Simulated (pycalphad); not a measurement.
All values are pycalphad results on the COST 507 light-alloy database (1999) (1 atm), not direct measurements. The database dates from 1999; later assessments differ in places, in temperatures and in the compounds included. Amounts are mole fractions of atoms.

**Question.** Give the equilibrium state of Al-29Cu-0.75Mg (at.%) at 580 K.

**Answer.** ALCU_THETA, fraction 0.855, with 33.1 Cu, no Mg at.%; fcc, fraction 0.118, with 0.24 Cu, 0.67 Mg at.%; SPHASE, fraction 0.027, with 25.0 Cu, 25.0 Mg at.%.

**Question.** Give the equilibrium state of Al-29Cu-0.75Mg (at.%) at 780 K.

**Answer.** ALCU_THETA, fraction 0.868, with 32.2 Cu, no Mg at.%; fcc, fraction 0.078, with 2.6 Cu, 2.9 Mg at.%; liquid, fraction 0.054, with 15.8 Cu, 9.8 Mg at.%.

Database names, with the compositions (at.%) that they take in these runs: ALCU_THETA: Al 67 Cu 32; SPHASE: Al 50 Cu 25 Mg 25. An entry "none" or "no" means that the model of the phase leaves that element out.
